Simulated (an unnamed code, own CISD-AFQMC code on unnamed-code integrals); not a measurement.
C2H4Si, SMILES `C=C[SiH]` (lower singlet; C–C–Si–H torsion 180°) (charge 0, multiplicity 1). This singlet lies 1.00 eV below the relaxed triplet at the level B3LYP/cc-pVTZ // PBE0-D3(BJ)/def2-TZVP (unnamed code).

Cartesian coordinates (Å):
SMILES: [SiH]C=C
```xyz
7

C     -1.0965    -0.0917     0.3428
C      0.0593     0.2137    -0.2621
Si     1.6053    -0.6216     0.3844
H     -1.1214    -0.7957     1.1728
H     -2.0534     0.3339     0.0478
H      0.0324     0.9234    -1.0869
H      2.5742     0.0379    -0.5988
```
Charge 0, spin multiplicity 1.

Frozen-core energies in cc-pVDZ from the unnamed code at a geometry from PBE0-D3(BJ)/def2-TZVP; the HF reference has <S^2> = 0.00 (restricted, and unstable towards unrestricted orbitals) and the T1 diagnostic is 0.013.

| level | energy (Ha) |
|---|---|
| HF | -366.91718 |
| MP2 | -367.26474 |
| CCSD | -367.30836 |
| CCSD(T) | -367.32251 |

Question: Estimate the energies of CCSDT, phaseless AFQMC, CISD trial (own CISD-AFQMC code on the unnamed code integrals; ±0.39 mHa) and CCSDT(Q), and give each level's difference from CCSDT(Q).

Answer: 
```tsv
level	energy (Ha)	difference from CCSDT(Q) (mHa)
MP2	-367.26474	59.82
CCSD	-367.30836	16.19
CCSD(T)	-367.32251	2.05
CCSDT	-367.32354	1.02
phaseless AFQMC, CISD trial (own CISD-AFQMC code on the unnamed code integrals; ±0.39 mHa)	-367.32402	0.53
CCSDT(Q)	-367.32455	0.00
```
